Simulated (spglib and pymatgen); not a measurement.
## La3TlC structure problem

This cell was written in a non-standard basis with a shifted origin.

```
La3TlC
1.0
    0.00000     5.24077     5.24077
    0.00000     0.00000     5.24077
    5.24077     5.24077     5.24077
C La Tl
1 3 1
Direct
  0.77809   0.09015   0.48725
  0.27809   0.09015   0.98725
  0.27809   0.59015   0.48725
  0.77809   0.59015   0.48725
  0.77809   0.09015   0.98725
```

### Question
Find the space group, the conventional cell and the occupied Wyckoff positions.

### Answer
Cubic, point group m-3m, Pearson symbol cP5, anti-perovskite structure; the primitive cell holds 5 atoms. Sites, in one of the equivalent choices of origin:

Space group Pm-3m (No. 221); a = 5.2408 Å, b = 5.2408 Å, c = 5.2408 Å, α = 90.00°, β = 90.00°, γ = 90.00°

| atom | site | symmetry | x | y | z |
|---|---|---|---|---|---|
| La | 3c | 4/mm.m | 0.0000 | 0.5000 | 0.5000 |
| Tl | 1a | m-3m | 0.0000 | 0.0000 | 0.0000 |
| C | 1b | m-3m | 0.5000 | 0.5000 | 0.5000 |

Coordinates from mp-7159 of the Materials Project (computed, not measured). (spglib and pymatgen; tolerance 0.01 Å.)
